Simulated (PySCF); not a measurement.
Gas-phase reaction: AlCl2OH + H2 → AlHCl2 + H2O

Energies from PySCF, thermal terms from the rigid-rotor harmonic-oscillator model, ideal gas at 1 bar. † marks an energy on the PBE0/def2-TZVP geometry and frequencies; other levels use their own. MP2 freezes the core. 6-31G* has spherical d functions here. All species are closed-shell singlets. B3LYP is the form with VWN-RPA correlation. AlCl2OH, AlHCl2: computed as isolated molecules; such fragments, hydroxides, amides, oligomers or adducts are transient or little studied in the gas. MP2 isn't extrapolated to the basis-set limit; its ΔH°(298 K) is 125.0 kJ in def2-SVP and 129.6 kJ in def2-TZVPP. The harmonic model lacks anharmonicity and excited electronic states, which grow with temperature; levels with a mode under 35 cm⁻¹ are left out.

| level | ΔE electronic, kJ | ΔH°(298 K), kJ | ΔS°(298 K), J/K | ΔG°(1400 K), kJ |
|---|---|---|---|---|
| B3LYP/def2-TZVP† | 114 | 123 | 24 | 104 |
| HF/6-31G* | 104 | 115 | 24 | 96 |
| HF/def2-TZVP† | 107 | 116 | 24 | 97 |
| M06-2X/def2-TZVP† | 128 | 137 | 24 | 118 |
| MP2/def2-TZVPP† | 120 | 130 | 24 | 111 |
| PBE/def2-SVP | 111 | 120 | 23 | 103 |
| PBE/def2-TZVP† | 109 | 118 | 24 | 100 |
| PBE0/def2-QZVP† | 102 | 111 | 24 | 93 |
| PBE0/def2-SVP† | 104 | 114 | 24 | 95 |
| LDA/def2-TZVP† | 113 | 122 | 24 | 103 |
ΔH° is lowest at PBE0/def2-QZVP† and highest at M06-2X/def2-TZVP†. No reference value is set beside these.
